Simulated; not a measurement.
Some atoms of an NVE trajectory of composition Si2Mo, cell Si32Mo16, first heated far above this temperature, then brought to it, at a temperature that wasn't checked against the liquidus, so perhaps supercooled [in the run: it was liquid; mean temperature 2256 K (target 2480 K); density 4.96 g/cm³, volume +13 % from the start cell's; mean pressure -0.5 GPa against a target of 0]; time step 1.5 fs, velocity Verlet. The numbers are results of PBE (plane waves, PAW), not measurements. On the run's last frame a denser k-mesh moved the forces by 0.091 eV/Å rms, the static pressure by 0.00 GPa and the free energy by -2 meV/atom, which is about how far such values are converged.

```csv
atom,mass (u),x y z (Å),v (Å/fs),F (eV/Å)
Mo6,95.950,11.27224 5.35146 3.44697,0.000553 -0.002928 0.002357,3.5813 -0.0417 -0.9157
Si17,28.085,5.14807 -0.45513 0.54657,0.011766 -0.007127 -0.003686,-1.5635 0.8451 -0.6656
Si22,28.085,5.72424 2.09807 3.09937,-0.005889 -0.000824 0.016404,-0.3266 -0.3298 -0.1485
Si30,28.085,-2.73850 3.79977 4.55545,-0.003783 0.013498 -0.001206,-0.2188 0.1888 0.5143
Si36,28.085,4.63258 3.92098 9.20675,-0.004289 -0.005511 -0.003859,-0.5817 0.5195 -1.3681
Si39,28.085,-1.50406 1.68045 -0.34158,-0.000837 0.005142 -0.006828,1.5074 2.3233 -2.3347
Si44,28.085,10.06205 7.25742 13.54758,-0.009880 0.001376 -0.001599,-0.8134 0.7975 0.3940
Si47,28.085,2.36119 8.22170 8.26978,0.006055 -0.004189 -0.004094,0.9077 2.0848 1.0837
```

Q: Give their positions one step later.

A: x' = x + vΔt + FΔt²/(2m), with 1 eV/(Å·u) = 0.0096485 Å/fs².
```tsv
atom	x' y' z' (Å)
Mo6	11.27347 5.34706 3.45040
Si17	5.16512 -0.46549 0.54078
Si22	5.71528 2.09670 3.12392
Si30	-2.74426 3.82009 4.55384
Si36	4.62593 3.91292 9.20043
Si39	-1.50474 1.68906 -0.35272
Si44	10.04691 7.25980 13.54533
Si47	2.37063 8.21622 8.26406
```
